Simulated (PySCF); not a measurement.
Gas-phase reaction: 3 H2SiO ⇌ Si2H5 + SiO2 + OH

Energies from PySCF, thermal terms from the rigid-rotor harmonic-oscillator model, ideal gas at 1 bar. † marks an energy on the PBE0/def2-TZVP geometry and frequencies. MP2 and CCSD(T) freeze the core. Open shells (unrestricted): Si2H5 (multiplicity 2), OH (multiplicity 2, electronic degeneracy 4); the rest are closed-shell singlets. Spin-orbit splitting is ignored; it lowers the true energy and changes the entropy of OH. H2SiO, Si2H5: computed as isolated molecules; such fragments, hydroxides, amides, oligomers or adducts are transient or little studied in the gas. MP2 isn't extrapolated to the basis-set limit; its ΔH°(298 K) is 268.2 kJ in def2-SVP and 308.4 kJ in def2-TZVPP. CCSD(T) isn't extrapolated to the basis-set limit; its ΔH°(298 K) is 240.9 kJ in def2-SVP and 273.1 kJ in def2-TZVPP. The harmonic model lacks anharmonicity and excited electronic states, which grow with temperature; levels with a mode under 35 cm⁻¹ are left out. Internal rotation in Si2H5 is treated as a harmonic vibration of one conformer, which makes the entropy rough. Warning, large T1 diagnostic: H2SiO, SiO2 (CCSD(T)/def2-TZVPP†).

```csv
level,"ΔE electronic, kJ","ΔH°(298 K), kJ","ΔS°(298 K), J/K","ΔG°(1000 K), kJ"
CCSD(T)/def2-TZVPP†,271,273,2,262
HF/def2-TZVP†,151,154,2,142
M06-2X/def2-TZVP†,276,278,2,266
MP2/def2-SVP†,266,268,2,257
PBE0/def2-QZVP†,242,245,2,233
r2SCAN/def2-TZVP†,246,248,2,237
```
ΔH° is lowest at HF/def2-TZVP† and highest at M06-2X/def2-TZVP†. No reference value is set beside these.
